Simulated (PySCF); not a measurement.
Si(H)2(vinyl)2 (C4H8Si), SMILES C=C[SiH2]C=C.

The structure is a stationary point at B3LYP-D3(BJ)/def2-SVP. The values are those of a single conformer.

Two levels are set side by side: PBE/def2-TZVP (PySCF) and PBE0/def2-TZVP (PySCF). Same geometry, gas phase. Differences are taken from unrounded values.

```tsv
quantity	PBE0	PBE	PBE minus PBE0
orbital gap (eV)	7.07	4.97	-2.09
highest occupied level (eV)	-7.78	-6.68	1.10
lowest empty level (eV)	-0.72	-1.71	-0.99
dipole moment (D)	0.71	0.72	0.01
mean polarisability (bohr³)	76.3	78.5	2.2
```

Without exact exchange PBE keeps part of each electron's self-repulsion, which lifts occupied levels and narrows the gap. Differences between two approximate levels are no errors against the true value.

Rough cost on one machine, each run with all the roots and properties that it gave: PBE0 against PBE within a factor of 2.
